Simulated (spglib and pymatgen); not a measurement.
Space group R-3m, hexagonal axes (No. 166); a = 10.322 Å, b = 10.322 Å, c = 11.392 Å, α = 90.00°, β = 90.00°, γ = 120.00°

| atom | site | symmetry | x | y | z |
|---|---|---|---|---|---|
| K | 9e | .2/m | 0.0000 | 0.5000 | 0.0000 |
| B | 18h | .m | 0.0930 | 0.1859 | 0.0279 |
| B | 18h | .m | 0.1147 | 0.0573 | 0.1182 |
| H | 18h | .m | 0.1592 | 0.3183 | 0.0486 |
| H | 18h | .m | 0.1959 | 0.0979 | 0.2024 |
| I | 3b | -3m | 0.0000 | 0.0000 | 0.5000 |

Which reflections appear in the electron diffraction pattern down [1 -1 0]?

one of each Friedel pair, out to 0.64 1/Å (kinematic intensities, thin crystal, no double diffraction; above 0.5 % of the strongest):

```json
[
 {"hkl": "110", "g (1/Å)": "0.194", "d (Å)": "5.161", "I (%)": "100"},
 {"hkl": "003", "g (1/Å)": "0.263", "d (Å)": "3.797", "I (%)": "25"},
 {"hkl": "113", "g (1/Å)": "0.327", "d (Å)": "3.059", "I (%)": "85"},
 {"hkl": "1 1 -3", "g (1/Å)": "0.327", "d (Å)": "3.059", "I (%)": "85"},
 {"hkl": "220", "g (1/Å)": "0.388", "d (Å)": "2.580", "I (%)": "97"},
 {"hkl": "223", "g (1/Å)": "0.469", "d (Å)": "2.134", "I (%)": "2.4"},
 {"hkl": "2 2 -3", "g (1/Å)": "0.469", "d (Å)": "2.134", "I (%)": "2.4"},
 {"hkl": "006", "g (1/Å)": "0.527", "d (Å)": "1.899", "I (%)": "83"},
 {"hkl": "116", "g (1/Å)": "0.561", "d (Å)": "1.782", "I (%)": "2.1"},
 {"hkl": "1 1 -6", "g (1/Å)": "0.561", "d (Å)": "1.782", "I (%)": "2.1"},
 {"hkl": "330", "g (1/Å)": "0.581", "d (Å)": "1.720", "I (%)": "9.9"},
 {"hkl": "333", "g (1/Å)": "0.638", "d (Å)": "1.567", "I (%)": "5.4"},
 {"hkl": "3 3 -3", "g (1/Å)": "0.638", "d (Å)": "1.567", "I (%)": "5.4"}
]
```

Coordinates from mp-24240 of the Materials Project (computed, not measured). By spglib and pymatgen, symprec 0.01 Å.
